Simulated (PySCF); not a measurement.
Gas-phase reaction: GaH + 2 C3H6 (propylene) = Ga(CH3)3 + C3H4 (cyclic)

Energies from PySCF, thermal terms from the rigid-rotor harmonic-oscillator model, ideal gas at 1 bar. † marks an energy on the PBE0/def2-TZVP geometry and frequencies; other levels use their own. 6-31G* has spherical d functions here. All species are closed-shell singlets. B3LYP is the form with VWN-RPA correlation. Ga: all electrons, no relativistic terms. Methyl groups turn as free rotors in Ga(CH3)3. GaH: computed as isolated molecules; such fragments, hydroxides, amides, oligomers or adducts are transient or little studied in the gas. The harmonic model lacks anharmonicity and excited electronic states, which grow with temperature; levels with a mode under 35 cm⁻¹ are left out. Internal rotation in C3H6 (propylene) is treated as a harmonic vibration of one conformer, which makes the entropy rough.

ΔH° and ΔS° at 298 K: B3LYP/6-31G* 57 kJ, -130 J/K; B3LYP/def2-TZVP† 48 kJ, -130 J/K; BLYP/def2-TZVP† 61 kJ, -130 J/K; HF/6-31G* 74 kJ, -132 J/K; M06-2X/def2-TZVP† -12 kJ, -130 J/K.

Question: With the heat capacities included, give log10 K (1 bar) at 600, 800, 1000, 1400, 2000 K from B3LYP/6-31G*, B3LYP/def2-TZVP†, BLYP/def2-TZVP†, HF/6-31G*, M06-2X/def2-TZVP†.

Answer: 
```
T (K)  B3LYP/6-31G*  B3LYP/def2-TZVP†  BLYP/def2-TZVP†  HF/6-31G*  M06-2X/def2-TZVP†
-----  ------------  ----------------  ---------------  ---------  -----------------
600           -11.7             -10.9            -12.0      -13.3               -5.6
800           -10.4              -9.8            -10.6      -11.6               -5.8
1000           -9.6              -9.1             -9.8      -10.6               -5.9
1400           -8.7              -8.3             -8.8       -9.4               -6.1
2000           -8.0              -7.7             -8.1       -8.5               -6.1
```
